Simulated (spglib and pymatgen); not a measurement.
Simulated powder pattern, Cu Kα1, λ = 1.54056 Å (kinematic, ideal powder, no thermal factors, no anomalous dispersion; the 14 strongest lines at most, above 1 %, up to 2θ = 90°):

| 2θ (°) | I/Imax (%) |
|---|---|
| 21.38 | 24 |
| 33.28 | 54 |
| 34.33 | 15 |
| 40.28 | 19 |
| 40.80 | 100 |
| 43.56 | 55 |
| 56.60 | 7.3 |
| 60.82 | 23 |
| 63.29 | 18 |
| 63.84 | 8.0 |
| 73.42 | 11 |
| 77.74 | 11 |
| 78.09 | 28 |
| 78.24 | 11 |

Problem. Which structure gives this pattern?
(A) Tm2GaNi2, Immm (No. 71), a = 4.1443 Å, b = 5.2602 Å, c = 8.0096 Å, α = β = γ = 90.00°
(B) TmAlGa, P-6m2 (No. 187), a = b = 4.4008 Å, c = 3.4724 Å, α = β = 90.00°, γ = 120.00°
(C) TmGa5Co, P4/mmm (No. 123), a = b = 4.1523 Å, c = 6.7116 Å, α = β = γ = 90.00°
(D) TmGaAg, C2/m (No. 12), a = 10.3823 Å, b = 4.4590 Å, c = 7.0083 Å, α = γ = 90.00°, β = 131.74°

Solution. C, TmGa5Co, P4/mmm (No. 123), a = b = 4.1523 Å, c = 6.7116 Å, α = β = γ = 90.00°

Other candidates: TmGaAg, DFT-relaxed, Materials Project mp-1216629; Tm2GaNi2, DFT-relaxed, Materials Project mp-1207025; TmAlGa, DFT-relaxed, Materials Project mp-1216531.

The structure is the DFT-relaxed one (GGA, GGA+U or r2SCAN) of Materials Project entry mp-1025257. (spglib and pymatgen; tolerance 0.01 Å.)
